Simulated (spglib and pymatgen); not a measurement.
Simulated powder pattern, Cu Kα, λ = 1.54184 Å (kinematic, ideal powder, no thermal factors, no anomalous dispersion; the 14 strongest lines at most, above 1 %, up to 2θ = 90°):

```tsv
2θ (°)	I/Imax (%)
21.64	17
28.01	19
30.62	17
31.10	15
32.16	40
32.34	28
32.89	33
34.50	17
35.08	27
35.58	22
37.04	100
40.37	19
42.93	52
53.08	19
```

### Question
Pick the candidate that matches the pattern.
A. Lu4Zn5Ge6, Cmc2₁ (No. 36), a = 4.2134 Å, b = 18.3605 Å, c = 15.1383 Å, α = β = γ = 90.00°
B. Dy4Zn5Ge6, Cmc2₁ (No. 36), a = 4.3265 Å, b = 18.5053 Å, c = 15.1928 Å, α = β = γ = 90.00°
C. Nd2Zn15Ge2, R-3m, hexagonal axes (No. 166), a = b = 9.3109 Å, c = 12.9695 Å, α = β = 90.00°, γ = 120.00°
D. Lu4Ge6Os7, Im-3m (No. 229), a = b = c = 8.2489 Å, α = β = γ = 90.00°

### Answer
A, Lu4Zn5Ge6, Cmc2₁ (No. 36), a = 4.2134 Å, b = 18.3605 Å, c = 15.1383 Å, α = β = γ = 90.00°

Other candidates: Dy4Zn5Ge6, DFT-relaxed, Materials Project mp-1194035; Nd2Zn15Ge2, DFT-relaxed, Materials Project mp-542178; Lu4Ge6Os7, DFT-relaxed, Materials Project mp-1188811.

Structure: Materials Project mp-16190, relaxed with DFT. Analysis: spglib and pymatgen, 0.01 Å.
